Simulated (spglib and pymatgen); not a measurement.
Space group I4/mmm (No. 139); a = b = 8.9624 Å, c = 5.0679 Å, α = β = γ = 90.00°

| atom | site | symmetry | x | y | z |
|---|---|---|---|---|---|
| Yb | 2a | 4/mmm | 0.0000 | 0.0000 | 0.0000 |
| Al | 8i | m2m. | 0.0000 | 0.3357 | 0.0000 |
| Al | 8j | m2m. | 0.0000 | 0.2285 | 0.5000 |
| Cr | 8f | ..2/m | 0.2500 | 0.2500 | 0.2500 |

### Question
Which lines does a powder of this crystal give with Mo Kα radiation (λ = 0.71073 Å)?

### Answer
Simulated powder pattern, Mo Kα, λ = 0.71073 Å (kinematic, ideal powder, no thermal factors, no anomalous dispersion; the 30 strongest lines at most, above 1 %, up to 2θ = 45°):

```json
[
 {"2θ (°)": "6.43", "d (Å)": "6.337", "I/Imax (%)": "56", "hkl": "(110)"},
 {"2θ (°)": "9.24", "d (Å)": "4.411", "I/Imax (%)": "57", "hkl": "(101)"},
 {"2θ (°)": "12.88", "d (Å)": "3.169", "I/Imax (%)": "40", "hkl": "(220)"},
 {"2θ (°)": "12.98", "d (Å)": "3.144", "I/Imax (%)": "77", "hkl": "(211)"},
 {"2θ (°)": "14.41", "d (Å)": "2.834", "I/Imax (%)": "38", "hkl": "(310)"},
 {"2θ (°)": "15.87", "d (Å)": "2.574", "I/Imax (%)": "54", "hkl": "(301)"},
 {"2θ (°)": "17.37", "d (Å)": "2.353", "I/Imax (%)": "12", "hkl": "(112)"},
 {"2θ (°)": "18.25", "d (Å)": "2.241", "I/Imax (%)": "78", "hkl": "(400)"},
 {"2θ (°)": "18.32", "d (Å)": "2.232", "I/Imax (%)": "90", "hkl": "(321)"},
 {"2θ (°)": "18.54", "d (Å)": "2.206", "I/Imax (%)": "100", "hkl": "(202)"},
 {"2θ (°)": "19.37", "d (Å)": "2.112", "I/Imax (%)": "15", "hkl": "(330)"},
 {"2θ (°)": "20.69", "d (Å)": "1.979", "I/Imax (%)": "15", "hkl": "(222)"},
 {"2θ (°)": "21.69", "d (Å)": "1.889", "I/Imax (%)": "27", "hkl": "(312)"},
 {"2θ (°)": "24.28", "d (Å)": "1.690", "I/Imax (%)": "21", "hkl": "(431)+(501)"},
 {"2θ (°)": "25.30", "d (Å)": "1.623", "I/Imax (%)": "14", "hkl": "(332)"},
 {"2θ (°)": "25.92", "d (Å)": "1.584", "I/Imax (%)": "19", "hkl": "(440)"},
 {"2θ (°)": "26.13", "d (Å)": "1.572", "I/Imax (%)": "44", "hkl": "(422)"},
 {"2θ (°)": "26.39", "d (Å)": "1.557", "I/Imax (%)": "12", "hkl": "(213)"},
 {"2θ (°)": "26.74", "d (Å)": "1.537", "I/Imax (%)": "9.8", "hkl": "(530)"},
 {"2θ (°)": "27.97", "d (Å)": "1.470", "I/Imax (%)": "11", "hkl": "(303)"},
 {"2θ (°)": "29.05", "d (Å)": "1.417", "I/Imax (%)": "16", "hkl": "(620)"},
 {"2θ (°)": "29.09", "d (Å)": "1.415", "I/Imax (%)": "17", "hkl": "(611)"},
 {"2θ (°)": "29.47", "d (Å)": "1.397", "I/Imax (%)": "23", "hkl": "(323)"},
 {"2θ (°)": "31.38", "d (Å)": "1.314", "I/Imax (%)": "12", "hkl": "(532)"},
 {"2θ (°)": "31.93", "d (Å)": "1.292", "I/Imax (%)": "27", "hkl": "(631)"},
 {"2θ (°)": "32.06", "d (Å)": "1.287", "I/Imax (%)": "28", "hkl": "(602)"},
 {"2θ (°)": "37.14", "d (Å)": "1.116", "I/Imax (%)": "22", "hkl": "(642)"},
 {"2θ (°)": "37.59", "d (Å)": "1.103", "I/Imax (%)": "16", "hkl": "(404)"},
 {"2θ (°)": "39.65", "d (Å)": "1.048", "I/Imax (%)": "13", "hkl": "(633)"},
 {"2θ (°)": "43.71", "d (Å)": "0.955", "I/Imax (%)": "9.7", "hkl": "(761)+(921)"}
]
```

The structure is the DFT-relaxed one (GGA, GGA+U or r2SCAN) of Materials Project entry mp-1104883. By spglib and pymatgen, symprec 0.01 Å.
